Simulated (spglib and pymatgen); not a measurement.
Space group Pbcm (No. 57); a = 6.285 Å, b = 7.260 Å, c = 11.179 Å, α = β = γ = 90.00°

```
atom  site  symmetry       x       y       z
----  ----  --------  ------  ------  ------
Ce      4d       ..m  0.1322  0.0345  0.2500
Ce      4c       2..  0.6075  0.2500  0.0000
Si      4c       2..  0.1130  0.2500  0.0000
Se      4d       ..m  0.4242  0.3892  0.2500
O       8e         1  0.0468  0.7655  0.1173
O       8e         1  0.2701  0.0751  0.0316
```

Q: Decompose the zone-centre vibrations into irreducible representations and say which are IR or Raman active.

A: Point group mmm, 32 atoms in the primitive cell, 96 modes. Γ = 12Ag + 14B1g + 12B2g + 10B3g + 10Au + 12B1u + 14B2u + 12B3u. Acoustic: B1u + B2u + B3u. IR active: 11B1u + 13B2u + 11B3u. Raman active: 12Ag + 14B1g + 12B2g + 10B3g. Silent: 10Au. (Labels as in phonopy's character tables, standard setting.)

The structure is the DFT-relaxed one (GGA, GGA+U or r2SCAN) of Materials Project entry mp-542664. Worked out with spglib and pymatgen to 0.01 Å.
